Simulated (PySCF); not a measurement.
Gas-phase reaction: 6 Al + Al(OH)₃ ⇌ AlH₃ + 3 Al₂O

Computed with PySCF and rigid-rotor harmonic-oscillator thermochemistry at 1 bar. S°(298 K) at PBE0/def2-TZVP differs from the NASA 1993 table for Al₂O (+6 J/mol/K); whether the harmonic model or the table's entry is off was not settled. † marks an energy on the PBE0/def2-TZVP geometry and frequencies; other levels use their own. MP2 freezes the core. Open shells (unrestricted): Al (multiplicity 2, electronic degeneracy 6); the rest are closed-shell singlets. Spin-orbit splitting is ignored; it lowers the true energy and changes the entropy of Al. B3LYP is the form with VWN-RPA correlation. Al(OH)₃, AlH₃: computed as isolated molecules; such fragments, hydroxides, amides, oligomers or adducts are transient or little studied in the gas. MP2 isn't extrapolated to the basis-set limit; its ΔH°(298 K) is -1297.0 kJ in def2-SVP and -1311.3 kJ in def2-TZVPP. The harmonic model lacks anharmonicity and excited electronic states, which grow with temperature; levels with a mode under 35 cm⁻¹ are left out. Soft modes under 120 cm⁻¹ make the harmonic entropy rough for Al₂O.

```json
[
 {"level": "B3LYP/def2-TZVP†", "ΔE electronic, kJ": "-1260", "ΔH°(298 K), kJ": "-1295", "ΔS°(298 K), J/K": "-310", "ΔG°(1600 K), kJ": "-781"},
 {"level": "BLYP/def2-TZVP†", "ΔE electronic, kJ": "-1261", "ΔH°(298 K), kJ": "-1296", "ΔS°(298 K), J/K": "-310", "ΔG°(1600 K), kJ": "-781"},
 {"level": "MP2/def2-SVP†", "ΔE electronic, kJ": "-1262", "ΔH°(298 K), kJ": "-1297", "ΔS°(298 K), J/K": "-310", "ΔG°(1600 K), kJ": "-783"},
 {"level": "PBE/def2-SVP", "ΔE electronic, kJ": "-1266", "ΔH°(298 K), kJ": "-1299", "ΔS°(298 K), J/K": "-314", "ΔG°(1600 K), kJ": "-779"},
 {"level": "PBE/def2-TZVP†", "ΔE electronic, kJ": "-1236", "ΔH°(298 K), kJ": "-1271", "ΔS°(298 K), J/K": "-310", "ΔG°(1600 K), kJ": "-757"},
 {"level": "PBE0/def2-QZVP†", "ΔE electronic, kJ": "-1203", "ΔH°(298 K), kJ": "-1238", "ΔS°(298 K), J/K": "-310", "ΔG°(1600 K), kJ": "-723"},
 {"level": "LDA/def2-TZVP†", "ΔE electronic, kJ": "-1363", "ΔH°(298 K), kJ": "-1398", "ΔS°(298 K), J/K": "-310", "ΔG°(1600 K), kJ": "-884"}
]
```
ΔH° is lowest at LDA/def2-TZVP† and highest at PBE0/def2-QZVP†. No reference value is set beside these.
